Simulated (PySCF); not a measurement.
Gas-phase reaction: 3 H₃SiN(CH₃)₂ + 4 c-Si₃H₆ → 3 H₃SiNH₂ + C₆H₆ + 3 i-Si₄H₁₀

Energies from PySCF, thermal terms from the rigid-rotor harmonic-oscillator model, ideal gas at 1 bar. † marks an energy on the PBE0/def2-TZVP geometry and frequencies; other levels use their own. 6-31G* has spherical d functions here. All species are closed-shell singlets. B3LYP is the form with VWN-RPA correlation. c-Si₃H₆, H₃SiNH₂: computed as isolated molecules; such fragments, hydroxides, amides, oligomers or adducts are transient or little studied in the gas. The harmonic model lacks anharmonicity and excited electronic states, which grow with temperature; levels with a mode under 35 cm⁻¹ are left out. Internal rotation in H₃SiN(CH₃)₂, H₃SiNH₂, i-Si₄H₁₀ is treated as a harmonic vibration of one conformer, which makes the entropy rough.

ΔH° and ΔS° at 298 K: B3LYP/6-31G* -530 kJ, 89 J/K; HF/6-31G* -647 kJ, 104 J/K; HF/def2-TZVP† -707 kJ, 75 J/K.

With the heat capacities included, give log10 K (1 bar) at 500, 1000, 1200, 1800, 2500 K from B3LYP/6-31G*, HF/6-31G*, HF/def2-TZVP†.


| T (K) | B3LYP/6-31G* | HF/6-31G* | HF/def2-TZVP† |
|---|---|---|---|
| 500 | 60.1 | 73.1 | 77.9 |
| 1000 | 33.0 | 39.9 | 41.5 |
| 1200 | 28.5 | 34.5 | 35.5 |
| 1800 | 21.2 | 25.5 | 25.6 |
| 2500 | 17.1 | 20.5 | 20.1 |
